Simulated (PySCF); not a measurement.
Parents of the type formyl-X, proton added and the species left after one step. Isolated molecules, 0 K electronic values unless said otherwise. One relaxed conformer stands for each flexible species; it need not be the lowest. The site is fixed along the series; a substituent can offer a better one. Strings in code marks are SMILES.

The four lowest singlet excitations (Tamm–Dancoff). The numbers are results of PBE-D3(BJ)/def2-TZVP // TPSSh-D3(BJ)/def2-TZVP run with PySCF, not measurements. Excitations are Tamm–Dancoff values on a coarser integration grid. The basis has no diffuse functions, so Rydberg states are missing or too high.

| state | energy (eV) | wavelength (nm) | oscillator strength |
|---|---|---|---|
| S1 | 5.26 | 235 | 0.000 |
| S2 | 6.14 | 202 | 0.000 |
| S3 | 6.44 | 193 | 0.670 |
| S4 | 6.96 | 178 | 0.000 |

Problem. Name which member gives these states.
(A) `C=[OH+]`
(B) `[H]/[O+]=C\OC` (C–O–C–O torsion 0°)
(C) `[H]/[O+]=C\C1CC1` (O–C–C–C torsion 149°)
(D) `[H]/[O+]=C/C=C` (C–C–C–O torsion 180°)

Solution. D, `[H]/[O+]=C/C=C` (C–C–C–O torsion 180°)
